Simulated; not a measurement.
Unnamed-code run on CoGa (P1, 2 atoms in the cell): self-consistent single point.

Method: PBE (plane waves, PAW; the unnamed code).

The change in words: atoms moved at random. Reference geometry:
```
CELL_PARAMETERS angstrom
      2.88000     0.00000     0.00000
      0.00000     2.88000     0.00000
      0.00000     0.00000     2.88000
ATOMIC_POSITIONS crystal
  Ga 0.50000 0.50000 0.50000
  Co 0.00000 0.00000 0.00000
```

Reference input (self-consistent single point, DFT, PBE, plane waves, default PAW files): kpoints.mp_grid.grid = 8 8 8; hamiltonian.xc = pbe; hamiltonian.pseudopotentials = {kind: paw} (the program's default PAW files); scf.occupations.method = fermi_dirac; scf.occupations.width = 0.1 eV. This run's input differs from it in these lines:

Input for the unnamed code:
```diff
@@ -6,4 +6,4 @@
   atoms:
-    - { symbol: Ga, position_ang: [1.44000000, 1.44000000, 1.44000000] }
-    - { symbol: Co, position_ang: [0.00000000, 0.00000000, 0.00000000] }
+    - { symbol: Ga, position_ang: [1.49353920, 1.41747552, 1.46042784] }
+    - { symbol: Co, position_ang: [-0.05353920, 0.02252448, -0.02042784] }
 kpoints:
```

Output (repeated stretches shortened):

```
SCF iter   1: F=—  HF=-8909.655341 eV  |F-HF|=—  |Δ(HF+E_count)|=         —  Δρ=1.52e-3  dr2=2.18e-4  ethr=1.77e-3  ⟨swp⟩=5.2  Hψ=20208  notcnv=0
all-band conjugate gradients solve this SCF's bands
preconditioner: auto → none
SCF iter   2: F=—  HF=-8909.655552 eV  |F-HF|=—  |Δ(HF+E_count)|=   2.11e-4  Δρ=8.48e-4  dr2=6.31e-5  ethr=7.26e-7  ⟨swp⟩=2.2  Hψ=11145  notcnv=0
SCF iter   3: F=—  HF=-8909.655585 eV  |F-HF|=—  |Δ(HF+E_count)|=   3.30e-5  Δρ=2.55e-4  dr2=9.34e-6  ethr=2.10e-7  ⟨swp⟩=2.4  Hψ=8168  notcnv=0
SCF iter   4: F=—  HF=-8909.655582 eV  |F-HF|=—  |Δ(HF+E_count)|=   2.92e-6  Δρ=1.07e-4  dr2=1.06e-6  ethr=3.11e-8  ⟨swp⟩=2.0  Hψ=6280  notcnv=0
SCF iter   5: F=—  HF=-8909.655583 eV  |F-HF|=—  |Δ(HF+E_count)|=   1.66e-7  Δρ=2.99e-5  dr2=1.11e-7  ethr=3.54e-9  ⟨swp⟩=2.0  Hψ=7795  notcnv=0
SCF iter   6: F=-8909.655582 eV  HF=-8909.655582 eV  |F-HF|=2.51e-10  |Δ(HF+E_count)|=   7.89e-8  Δρ=3.00e-6  dr2=6.94e-10  ethr=3.33e-10  ⟨swp⟩=5.6  Hψ=21541  notcnv=0
SCF 1 converged in 6 iterations: F = -8909.655582 eV  dr2 = 6.94e-10
Free energy (F): -8909.655582 eV
Internal energy: -8909.613419 eV  (E = F + TS)
E sigma→0 (E₀):  -8909.634501 eV
Entropy (-TS):   -0.042163 eV (-21.082 meV/atom)
Fermi energy:    16.857387 eV
--- Forces (eV/Å), atoms counted from 1 ---
  atom   1  Ga    -0.66649532     0.29281369    -0.26601163
  atom   2  Co     0.66649651    -0.29281428     0.26601220
--- Stress (GPa, compression-positive) ---
        1.287841      -0.879425       0.798770
       -0.879425       1.972447      -0.349303
        0.798770      -0.349303       2.000271
  P = ⅓ Tr σ = 1.7535 GPa (17.535 kbar)
  The stress holds the Pulay correction. Without it, at fixed plane waves, as pw.x and ABINIT print it: P = 1.6321 GPa
```

The run converged in 6 iterations. Against the reference run the free energy goes up by 23.5 meV/atom, the pressure goes from 0.51 to 1.75 GPa and the largest force goes from 0.000 to 0.775 eV/Å.

The starting cell has typed, rounded lattice constants, without a prior relaxation at this level. For this run, on top of that: atoms moved at random. Spin polarisation is off. The unnamed code's pressure includes its estimate of the finite-basis (Pulay) stress.
